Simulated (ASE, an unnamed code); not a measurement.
composition Mg2Zn, cell Mg32Zn16, held well above this temperature first, target 670 K and zero pressure, same cell contents at two levels. Level A: the machine-learned potential CHGNet 0.3.0 in ASE, 6.0 ps [in the run: it was liquid; mean temperature 672 K (target 670 K)]. Level B: PBEsol (unnamed code), 6.0 ps; it ended at a mean pressure of -1.2 GPa and 709 K.

The cell was prepared with CHGNet: 80 FIRE steps from the random lattice; melt: 1200 steps of 2.0 fs, 1120 K, NVT (Langevin); cool: 300 steps of 2.0 fs, 1120 to 713 K, NVT (Langevin); cool: 600 steps of 2.0 fs, 713 to 670 K, Langevin with a Berendsen-type barostat every 10 steps; settle: 1200 steps of 2.0 fs, 670 K, Langevin with a Berendsen-type barostat every 10 steps; hold: 300 steps, 670 K, NVT (Langevin) at the mean cell. DFT then ran 330 Langevin steps, with the cell rescaled towards the target pressure between stages. The atoms began on random sites, so units and networks may differ from a laboratory melt's. Atoms moved only 2.4 Å² (mean square) in the hot stage, so mixing may be incomplete. The cell wasn't fully relaxed to the target pressure: the run's mean is -1.2 GPa. On the run's last frame a denser k-mesh moved the forces by 0.069 eV/Å rms, the static pressure by -0.06 GPa and the free energy by -10 meV/atom, which is about how far such values are converged. Warnings of the run: stress scf threshold loose, symmetry auto disabled.

| Item | Value |
|---|---|
| volume per atom | 22.4 Å³ |
| density | 2.82 g/cm³ |
| first peak of g(Mg-Mg) | 3.13 Å, height 2.7 |
| first minimum of g(Mg-Mg) | near 4.2 Å |
| first peak of g(Mg-Zn) | 2.87 Å, height 3.2 |
| first minimum of g(Mg-Zn) | near 4.1 Å |
| first peak of g(Zn-Zn) | 2.60 Å, height 2.9 |
| first minimum of g(Zn-Zn) | near 3.9 Å |
| coordination of Mg (to each level's first minimum) | 13.1 (13-fold 35 %, 14-fold 26 %, 12-fold 21 %) |
| coordination of Zn (to each level's first minimum) | 11.6 (12-fold 34 %, 11-fold 29 %, 13-fold 17 %) |
| Mg-Mg-Zn angle | mean 95°, spread 35°, most frequent near 52° |
| Zn-Mg-Zn angle | mean 95°, spread 35°, most frequent near 52° |
| Mg-Mg-Mg angle | mean 97°, spread 34°, most frequent near 56° |
| Mg-Zn-Zn angle | mean 96°, spread 35°, most frequent near 58° |
| state | all species diffuse (liquid) |
| diffusion coefficient of Zn (no finite-size correction) | 2.9 × 10⁻⁵ cm²/s (± 0.7) |
| mean vibrational (phonon) frequency | 3.8 THz |

Question: Given the cheap level's results, predict those of level B.

Answer: 
The volume per atom is 22.1 Å³. The density is 2.86 g/cm³, the first peak of g(Mg-Mg) is 3.14 Å, height 2.8 and the first minimum of g(Mg-Mg) comes out as near 4.4 Å. The first peak of g(Mg-Zn) is 2.82 Å, height 3.7, the first minimum of g(Mg-Zn) is near 4.0 Å and the first peak of g(Zn-Zn) is 2.53 Å, height 2.9. The first minimum of g(Zn-Zn) is near 3.7 Å and the coordination of Mg (to each level's first minimum) is 14.0 (14-fold 33 %, 13-fold 24 %, 15-fold 23 %). The coordination of Zn (to each level's first minimum) is 10.6 (11-fold 36 %, 10-fold 32 %, 12-fold 17 %). The Mg-Mg-Zn angle is mean 93°, spread 36°, most frequent near 52° and the Zn-Mg-Zn angle is mean 98°, spread 34°, most frequent near 104°. The Mg-Mg-Mg angle comes out as mean 97°, spread 34°, most frequent near 56° and the Mg-Zn-Zn angle is mean 95°, spread 34°, most frequent near 58°. The state is all species diffuse (liquid) and the diffusion coefficient of Zn (no finite-size correction) comes out as 1.8 × 10⁻⁵ cm²/s (± 0.4). The mean vibrational (phonon) frequency is 4.2 THz.
